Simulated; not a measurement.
Molecule: C$_{2}$H$_{2}$ClF$_{3}$, net charge 0, singlet state. SMILES: FC(F)(F)CCl
Geometry from a B3LYP-D3(BJ)/def2-TZVP optimisation:
```xyz
8

C     -0.7468    -0.5363    -0.3693
C      0.7252    -0.2391    -0.1612
F      1.0808     0.9542    -0.6575
F      1.4501    -1.1814    -0.8035
F      1.0751    -0.2701     1.1323
Cl    -1.7884     0.6567     0.4435
H     -0.9630    -1.5209     0.0362
H     -0.9583    -0.5146    -1.4348
```
Charge 0, spin multiplicity 1.

Quantity: atomisation energy (electronic, to ground-state atoms), in kcal/mol. Cores are frozen in the correlated levels unless marked. UHF or UKS for open shells. Spin-orbit coupling is left out. Non-relativistic. The coupled-cluster limit lacks core correlation, which all-electron functionals hold. Basis-set limits of correlation are two-point, X^-3; Hartree-Fock from the larger set. The bracket is a focal-point correction in the basis named.

```json
[
 {"level": "HF/cc-pV(D+d)Z", "program": "unnamed code", "atomisation energy (kcal/mol)": "491.3"},
 {"level": "MP2/STO-3G", "program": "unnamed code", "atomisation energy (kcal/mol)": "614.6"}
]
```

Question: What does RI-MP2/CBS(aug-cc-pV(T+d)Z,aug-cc-pV(Q+d)Z)+[CCSD(T)-MP2]/aug-cc-pV(T+d)Z give?

Answer: 734.0 kcal/mol, so MP2/STO-3G differs from it by -119.4 kcal/mol.
